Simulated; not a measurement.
BeF+, closed-shell singlet (lowest of 2S+1 = 1, 3 at CCSD(T)/def2-TZVPP on PBE0 minima; our sources give no spin for the ground state, which may be another), most abundant isotopes (9.0122 and 18.9984 u). Constants from fifth-degree fits in 1/R to seven points on the lowest solution found; no spin–orbit coupling, no relativity up to Kr; ω_e x_e and α_e move by some per cent with the fit.

Correlated levels freeze the cores. CBS: X⁻³ extrapolation of the correlation energy, Hartree–Fock from the larger set.

Programs: an electronic-structure code (Gaussian orbitals). Values without a source in brackets are computed.

| level | r_e (Å) | ω_e (cm⁻¹) | ω_e x_e (cm⁻¹) | α_e (cm⁻¹) |
|---|---|---|---|---|
| PBE/def2-TZVPP | 1.3330 | 1378.6 | 9.30 | 0.0171 |
| CCSD(T)/CBS(aug-cc-pVQZ, aug-cc-pV5Z) | 1.3187 | 1451.5 | 8.97 | 0.0164 |

### Question
Derive the rotational constants, the centrifugal constant, the fundamental, the zero-point energy and the force constant.

### Answer

μ = 6.11258 u.
- PBE/def2-TZVPP: B_e = 16.8576/(μ r_e²) = 1.5521 cm⁻¹; B₀ = B_e − α_e/2 = 1.5436 cm⁻¹; D = 4B_e³/ω_e² = 7.87e-06 cm⁻¹; fundamental ω_e − 2ω_e x_e = 1360 cm⁻¹; zero-point energy ω_e/2 − ω_e x_e/4 = 687 cm⁻¹; k = μ(2πcω_e)² = 684 N/m; the line J = 1 ← 0 at 2B₀ = 92.55 GHz
- CCSD(T)/CBS(aug-cc-pVQZ, aug-cc-pV5Z): B_e = 16.8576/(μ r_e²) = 1.5859 cm⁻¹; B₀ = B_e − α_e/2 = 1.5778 cm⁻¹; D = 4B_e³/ω_e² = 7.57e-06 cm⁻¹; fundamental ω_e − 2ω_e x_e = 1434 cm⁻¹; zero-point energy ω_e/2 − ω_e x_e/4 = 724 cm⁻¹; k = μ(2πcω_e)² = 759 N/m; the line J = 1 ← 0 at 2B₀ = 94.60 GHz

The program is a code for electronic structure.
